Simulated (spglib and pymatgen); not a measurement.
Simulated powder pattern, Cu Kα, λ = 1.54184 Å (kinematic, ideal powder, no thermal factors, no anomalous dispersion; the 14 strongest lines at most, above 1 %, up to 2θ = 90°):

```json
[
 {"2θ (°)": "28.95", "I/Imax (%)": "100"},
 {"2θ (°)": "29.13", "I/Imax (%)": "100"},
 {"2θ (°)": "41.53", "I/Imax (%)": "57"},
 {"2θ (°)": "51.31", "I/Imax (%)": "22"},
 {"2θ (°)": "51.42", "I/Imax (%)": "42"},
 {"2θ (°)": "51.75", "I/Imax (%)": "20"},
 {"2θ (°)": "59.99", "I/Imax (%)": "17"},
 {"2θ (°)": "60.39", "I/Imax (%)": "18"},
 {"2θ (°)": "68.06", "I/Imax (%)": "18"},
 {"2θ (°)": "68.33", "I/Imax (%)": "18"},
 {"2θ (°)": "82.80", "I/Imax (%)": "11"},
 {"2θ (°)": "82.89", "I/Imax (%)": "12"},
 {"2θ (°)": "83.15", "I/Imax (%)": "11"},
 {"2θ (°)": "83.58", "I/Imax (%)": "10"}
]
```

Q: Pick the candidate that matches the pattern.
(A) BaPr2NiO5, Immm (No. 71), a = 3.8807 Å, b = 6.0286 Å, c = 11.8943 Å, α = β = γ = 90.00°
(B) Ba2PrSbO6, R-3, hexagonal axes (No. 148), a = b = 6.1684 Å, c = 14.9752 Å, α = β = 90.00°, γ = 120.00°
(C) PrZnSbO, P4/nmm, origin choice 1 (No. 129), a = b = 4.2095 Å, c = 9.6690 Å, α = β = γ = 90.00°
(D) Ba2LaSbO6, R-3, hexagonal axes (No. 148), a = b = 6.1382 Å, c = 14.8767 Å, α = β = 90.00°, γ = 120.00°

A: B, Ba2PrSbO6, R-3, hexagonal axes (No. 148), a = b = 6.1684 Å, c = 14.9752 Å, α = β = 90.00°, γ = 120.00°

Other candidates: Ba2LaSbO6, DFT-relaxed, Materials Project mp-551269; BaPr2NiO5, DFT-relaxed, Materials Project mp-18802; PrZnSbO, DFT-relaxed, Materials Project mp-975646.

Structure: Materials Project mp-6692, relaxed with DFT. Analysis: spglib and pymatgen, 0.01 Å.
